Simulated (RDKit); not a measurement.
Job for RDKit: MMFF94 on C3H4O (SMILES C=CC=O), a point of a torsion scan.

```python
from rdkit import Chem
from rdkit.Chem import AllChem, rdDetermineBonds

blocks = [
'''8

C     1.19651198    0.06355797   -0.06362108
C     0.03442173   -0.41537919    0.35111307
C    -1.25028191    0.15646238   -0.09504409
O    -2.10150660   -0.45591348   -0.67926315
H     1.25708460    0.95931038   -0.66049795
H     2.12993122   -0.41494945    0.17895990
H    -0.02721420   -1.34684999    0.89803403
H    -1.34832598    1.24833291    0.07934723
''',
]
mol = None
for b in blocks:
    f = Chem.MolFromXYZBlock(b)
    rdDetermineBonds.DetermineBonds(f, charge=0)
    mol = f if mol is None else Chem.CombineMols(mol, f)
Chem.SanitizeMol(mol)
print(Chem.MolToSmiles(Chem.RemoveHs(mol)))
ff = AllChem.MMFFGetMoleculeForceField(mol, AllChem.MMFFGetMoleculeProperties(mol), nonBondedThresh=100.0, ignoreInterfragInteractions=False)
e = ff.CalcEnergy()
print(f'MMFF94 energy {e:.6f} kcal/mol')
```

Output:

```
C=CC=O
MMFF94 energy 16.260548 kcal/mol
```

The run finished.

Cost: about 0.07 core-seconds (a rough figure).
